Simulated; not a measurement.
Worked example: self-consistent single point of a sheet of Br (2 atoms in the cell) in the unnamed code.

Method: PBE (plane waves, PAW; the unnamed code).

The change in words: lattice scaled in the plane by 1.03. Reference geometry:
```
Br
1.0
    3.58563     0.00000     0.00000
   -1.79281     3.10524     0.00000
    0.00000     0.00000    15.21426
Br
2
Direct
  0.66767   0.32768   0.53880
  0.33233   0.67232   0.46120
```

Reference input (self-consistent single point, DFT, PBE, plane waves, default PAW files): basis.ecutwfc = 420 eV; kpoints.mp_grid.grid = 9 9 1; hamiltonian.xc = pbe; hamiltonian.pseudopotentials = {kind: paw} (the program's default PAW files); scf.occupations.method = methfessel_paxton; scf.occupations.width = 0.1 eV. This run's input differs from it in these lines:

```diff
@@ -2,4 +2,4 @@
   lattice:
-    - [3.58562700, 0.00000000, 0.00000000]
-    - [-1.79281300, 3.10524400, 0.00000000]
+    - [3.69319600, 0.00000000, 0.00000000]
+    - [-1.84659700, 3.19840100, 0.00000000]
     - [0.00000000, 0.00000000, 15.21425900]
```

Output, abridged:

```
SCF iter   1: F=—  HF=-5562.616138 eV  |F-HF|=—  |Δ(HF+E_count)|=         —  Δρ=3.47e-3  dr2=2.55e-2  ethr=1.77e-3  ⟨swp⟩=8.1  Hψ=3834  notcnv=0
all-band conjugate gradients solve this SCF's bands
preconditioner: auto → LDOS
SCF iter   2: F=—  HF=-5562.614478 eV  |F-HF|=—  |Δ(HF+E_count)|=   1.66e-3  S|Δr|=    0.00e0  Δρ=1.47e-3  dr2=3.96e-3  ethr=1.82e-4  ⟨swp⟩=3.7  Hψ=1231  notcnv=0
   [... lines left out ...]
SCF iter   5: F=—  HF=-5562.614392 eV  |F-HF|=—  |Δ(HF+E_count)|=   3.23e-5  S|Δr|=    0.00e0  Δρ=5.99e-5  dr2=1.01e-5  ethr=1.52e-6  ⟨swp⟩=2.7  Hψ=709  notcnv=0
SCF iter   6: F=—  HF=-5562.614424 eV  |F-HF|=—  |Δ(HF+E_count)|=   3.20e-5  S|Δr|=    0.00e0  Δρ=1.34e-5  dr2=6.10e-7  ethr=7.24e-8  ⟨swp⟩=2.4  Hψ=763  notcnv=0
SCF iter   7: F=-5562.614425 eV  HF=-5562.614425 eV  |F-HF|=7.36e-8  |Δ(HF+E_count)|=   3.89e-7  S|Δr|=    0.00e0  Δρ=3.64e-6  dr2=2.52e-8  ethr=7.14e-10  ⟨swp⟩=11.5  Hψ=3269  notcnv=0
SCF 1 converged in 7 iterations: F = -5562.614425 eV  dr2 = 2.52e-8
Stability not checked (fill_not_monotonic)
Free energy (F): -5562.614425 eV
Internal energy: -5562.610820 eV  (E = F + TS)
E sigma→0 (E₀):  -5562.613524 eV
Entropy (-TS):   -0.003605 eV (-1.803 meV/atom)
Fermi energy:    -1.719781 eV
--- Forces (eV/Å), atoms counted from 1 ---
  atom   1  Br     0.09784805    -0.26680778     3.79464932
  atom   2  Br    -0.09784805     0.26680778    -3.79464932
--- Stress (GPa, compression-positive) ---
        9.655295       0.111400       0.102979
        0.111400       9.549344      -0.280803
        0.102979      -0.280803       3.993443
  P = ⅓ Tr σ = 7.7327 GPa (77.327 kbar)
  The stress holds the Pulay correction. Without it, at fixed plane waves, as pw.x and ABINIT print it: P = 7.7278 GPa
```

The run converged in 7 iterations. Against the reference run the free energy drops by 347 meV/atom and the largest force goes from 5.025 to 3.805 eV/Å.

The starting cell was generated: these elements placed on a structure prototype, without a prior relaxation; it need not be a known phase or ordering of this composition. Its atoms were displaced at random. For this run, on top of that: lattice scaled in the plane by 1.03. Forces in this geometry exceed 1 eV/Å.

Keys are those of the unnamed code.
